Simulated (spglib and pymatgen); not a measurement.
Total pair distribution g(r) of the ideal crystal, all pairs weighted alike, broadened by a Gaussian of σ = 0.08 Å:

```
r (Å) | g(r)
      2.2 |  0.00
      2.3 | # 0.16
      2.4 | ########## 1.32
      2.5 | #################### 2.65
      2.6 | ############## 1.95
      2.7 | ######## 1.02
      2.8 | ###### 0.87
      2.9 | ################# 2.27
      3.0 | ############################## 4.04
      3.1 | ################### 2.58
      3.2 | ######## 1.02
      3.3 | ### 0.34
      3.4 | ## 0.26
      3.5 | #### 0.58
      3.6 | ### 0.46
      3.7 | ##### 0.66
      3.8 | ####### 0.92
      3.9 | ##### 0.66
      4.0 | ### 0.46
      4.1 | #### 0.56
      4.2 | #### 0.47
      4.3 | ## 0.25
      4.4 | #### 0.52
      4.5 | ########### 1.46
      4.6 | ############# 1.71
      4.7 | ######### 1.15
      4.8 | ######### 1.20
      4.9 | ######### 1.21
      5.0 | ####### 1.00
      5.1 | ######## 1.04
      5.2 | ########## 1.36
      5.3 | ########## 1.39
      5.4 | ####### 0.89
      5.5 | ########## 1.39
      5.6 | ########## 1.38
      5.7 | ##### 0.65
      5.8 | #### 0.59
      5.9 | ######## 1.02
      6.0 | ######## 1.09
```

### Question
To which candidate does the pair distribution belong?
A) TbZnSi, P-6m2 (No. 187), a = b = 4.0857 Å, c = 4.0774 Å, α = β = 90.00°, γ = 120.00°
B) TbSiPd2, Pnma (No. 62), a = 7.3368 Å, b = 6.9262 Å, c = 5.5389 Å, α = β = γ = 90.00°
C) Tb(GePd)2, I4/mmm (No. 139), a = b = 4.2515 Å, c = 10.0915 Å, α = β = γ = 90.00°
D) Tb(SiPd)2, I4/mmm (No. 139), a = b = 4.1384 Å, c = 9.9313 Å, α = β = γ = 90.00°

### Answer
B, TbSiPd2, Pnma (No. 62), a = 7.3368 Å, b = 6.9262 Å, c = 5.5389 Å, α = β = γ = 90.00°

Other candidates: Tb(SiPd)2, DFT-relaxed, Materials Project mp-4250; TbZnSi, DFT-relaxed, Materials Project mp-1217402; Tb(GePd)2, DFT-relaxed, Materials Project mp-5351.

Structure: Materials Project mp-1208310, relaxed with DFT. Worked out with spglib and pymatgen to 0.01 Å.
